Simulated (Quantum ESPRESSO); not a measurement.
## Habitual settings against a tight run: YPt3 (P1, 4 atoms in the cell)

Self-consistent single point.

```yaml
crystal:
  lattice:
    - [4.10036, 0.00000, 0.00000]
    - [0.00000, 4.10036, 0.00000]
    - [0.00000, 0.00000, 4.10036]
  atoms:
    - { symbol: Y, position: [0.00120, 0.00910, 0.99181] }
    - { symbol: Pt, position: [0.50029, 0.49533, 0.02487] }
    - { symbol: Pt, position: [0.99293, 0.50201, 0.49893] }
    - { symbol: Pt, position: [0.50559, 0.99356, 0.48440] }
```

Method of the run: LDA (PZ), PSlibrary ultrasoft (LDA) pseudopotentials (plane waves; Quantum ESPRESSO).

Base settings: ecutwfc = 45 Ry; ecutrho = 450 Ry; occupations = smearing; smearing = gauss; degauss = 0.0099958 Ry; potentials = {Y: Y.pz-spn-rrkjus_psl.1.0.0.UPF, Pt: Pt.pz-n-rrkjus_psl.1.0.0.UPF}; K_POINTS = automatic 6 6 6 0 0 0; conv_thr = 1e-10 Ry.

Tight run (finer mesh or higher cutoff; not a proven limit): ecutwfc: 45 Ry → 63 Ry; ecutrho: 450 Ry → 630 Ry; conv_thr: 1e-10 Ry → 7.3e-11 Ry; K_POINTS: automatic 6 6 6 0 0 0 → automatic 9 9 9 0 0 0. It gave Fermi level (on the code's own zero) 15.52 eV; pressure -7.31 GPa; largest force (vector length) 1.011 eV/Å.

Quick runs, as changes from the base:
- A: the base itself
- B: ecutwfc: 45 Ry → 31 Ry; ecutrho: 450 Ry → 310 Ry; K_POINTS: automatic 6 6 6 0 0 0 → automatic 4 4 4 1 1 1
- C: ecutwfc: 45 Ry → 27 Ry; ecutrho: 450 Ry → 270 Ry; smearing: gauss → mp; degauss: 0.0099958 Ry → 0.0147 Ry; pseudopotentials: {Y: Y.pz-spn-rrkjus_psl.1.0.0.UPF, Pt: Pt.pz-n-rrkjus_psl.1.0.0.UPF} → {Y: Y.pbe-spn-rrkjus_psl.1.0.0.UPF, Pt: Pt.pbe-n-rrkjus_psl.1.0.0.UPF}; K_POINTS: automatic 6 6 6 0 0 0 → automatic 3 3 3 0 0 0; input_dft: default → pbesol [PBEsol]
- D: ecutwfc: 45 Ry → 27 Ry; ecutrho: 450 Ry → 270 Ry; conv_thr: 1e-10 Ry → 7.3e-05 Ry; K_POINTS: automatic 6 6 6 0 0 0 → automatic 1 1 1 0 0 0
- E: ecutwfc: 45 Ry → 22 Ry; ecutrho: 450 Ry → 220 Ry; smearing: gauss → cold; degauss: 0.0099958 Ry → 0.0147 Ry; conv_thr: 1e-10 Ry → 7.3e-06 Ry; pseudopotentials: {Y: Y.pz-spn-rrkjus_psl.1.0.0.UPF, Pt: Pt.pz-n-rrkjus_psl.1.0.0.UPF} → {Y: Y.pbe-spn-rrkjus_psl.1.0.0.UPF, Pt: Pt.pbe-n-rrkjus_psl.1.0.0.UPF}; K_POINTS: automatic 6 6 6 0 0 0 → automatic 8 8 8 0 0 0; input_dft: default → pbesol [PBEsol]
- F: ecutwfc: 45 Ry → 27 Ry; ecutrho: 450 Ry → 270 Ry; degauss: 0.0099958 Ry → 0.019992 Ry; conv_thr: 1e-10 Ry → 7.3e-05 Ry

Energies are extrapolated to zero smearing width, which holds to low order in the width alone (under cold and Methfessel-Paxton smearing the free energy itself is taken).

Dashes: energy of C, E, another energy zero; time of C, D, under 30 s; pressure of D, E, F, not trusted under this conv_thr with d or f elements.

† marks runs with another functional, U, potentials or spin treatment: their distance from the tight run is not a convergence error alone.

The count of work is k-points × plane waves × bands × iterations; it is no time. Core times come from one kind of shared machine and are given to one figure; runs under 30 s give none.

The starting cell comes from a database of computed structures (which also holds hypothetical and non-ambient phases and stackings), without a prior relaxation at this level. Its atoms were displaced at random from the sites of space group no. 221. Spin polarisation is off. In the base run, with a pressure of about -8 GPa the cell is away from its equilibrium volume at this level. In the base run, forces exceed 1 eV/Å.

```
run  energy less tight (meV/atom)  pressure less tight (GPa)  largest miss in a force vector (eV/Å)  count of work / tight  core time / tight (rough)
---  ----------------------------  -------------------------  -------------------------------------  ---------------------  -------------------------
A                             3.1                      -0.20                                  0.033                   0.17                        0.2
B                            10.8                      -1.87                                  0.053                  0.030                       0.06
C†                              –                       1.44                                  0.356                  0.010                          –
D                          1770.5                          –                                  2.835                0.00040                          –
E†                              –                          –                                  0.152                   0.10                        0.1
F                            88.5                          –                                  0.086                  0.039                       0.05
```

Among the runs at the tight run's level, the energy misses run from 3.1 to 1770.5 meV/atom.
